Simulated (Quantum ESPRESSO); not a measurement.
K2LiBiCl6, space group I4/mmm (No. 139):

```yaml
crystal:
  lattice:
    - [0.00000, 5.32765, 5.16940]
    - [5.32765, 0.00000, 5.16940]
    - [5.32765, 5.32765, 0.00000]
  atoms:
    - { symbol: K, position: [0.75000, 0.75000, 0.75000] }
    - { symbol: K, position: [0.25000, 0.25000, 0.25000] }
    - { symbol: Li, position: [0.50000, 0.50000, 0.50000] }
    - { symbol: Bi, position: [0.00000, 0.00000, 0.00000] }
    - { symbol: Cl, position: [0.74532, 0.25468, 0.25468] }
    - { symbol: Cl, position: [0.25468, 0.74532, 0.74532] }
    - { symbol: Cl, position: [0.25468, 0.74532, 0.25468] }
    - { symbol: Cl, position: [0.74532, 0.25468, 0.74532] }
    - { symbol: Cl, position: [0.26048, 0.26048, 0.73952] }
    - { symbol: Cl, position: [0.73952, 0.73952, 0.26048] }
```
The cell was made here from a computed Materials Project entry: strained by -2 % along the cube axis and by +1 % across it, atoms relaxed (PBE without dispersion, pw.x of a modified build of Quantum ESPRESSO, symmetry kept). The parent is K2LiBiCl6 in Fm-3m; whether this form has been observed was not checked. Stability against distortions was not tested.

```
site  Wyckoff letter  site symmetry
----  --------------  -------------
K                  d           -4m2
Li                 b          4/mmm
Bi                 a          4/mmm
Cl1                h            m2m
Cl2                e            4mm
```

Cores are frozen. Against all-electron runs on small test molecules, this scheme's |Vzz| missed by −3 to −9 % on Cl.

Task: Where does symmetry force the field gradient to vanish or to be axial, and what does PBE PAW (JTH datasets; density from pw.x of Quantum ESPRESSO, gradients reconstructed from it by a script) give?

Result: 
| site | by symmetry | Vzz (a.u.) | η_Q |
|---|---|---|---|
| K | axial, η = 0 (an axis of order 3 or more) | under 0.02 | – |
| Li | axial, η = 0 (an axis of order 3 or more) | under 0.02 | – |
| Bi | axial, η = 0 (an axis of order 3 or more) | under 0.02 | – |
| Cl1 | η is free | 1.000 | 0.05 |
| Cl2 | axial, η = 0 (an axis of order 3 or more) | 1.023 | 0.00 |
